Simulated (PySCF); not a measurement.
BeH4OSeSi. Atoms are numbered in the order given.

```xyz
8

Be    -0.0374    -0.0398    -0.0807
Se     0.5734     0.8702     1.6304
H      1.8152     0.0776     1.6231
O     -0.4818    -0.6594    -1.2699
Si    -0.9907    -1.3859    -2.6644
H     -2.4411    -1.7232    -2.5593
H     -0.2119    -2.6391    -2.8924
H     -0.7851    -0.4655    -3.8217
```
Charge 0, spin multiplicity 1.

The structure is a stationary point at PBE0-D3(BJ)/def2-SVP. The structure was generated by enumeration; whether it is a known compound was not checked. The values are those of a single conformer.

Method: PBE0/def2-TZVPD (PySCF).

Isolated molecule, no solvent.

Task: Estimate the frontier levels, gap, dipole moment and polarisability. (The exact figures need the calculation; the answer reports its results.)

Result: 
- highest occupied level = -7.22 eV
- lowest empty level = -0.75 eV
- orbital gap = 6.47 eV
- dipole moment = 0.88 D
- quadrupole, principal values (traceless, Buckingham form, about the centre of nuclear charge) = -3.78, -1.49, 5.27 D·Å
- mean static polarisability = 75.2 bohr³ (11.14 Å³)
- polarisability, principal values = 65.6, 66.4, 93.5 bohr³
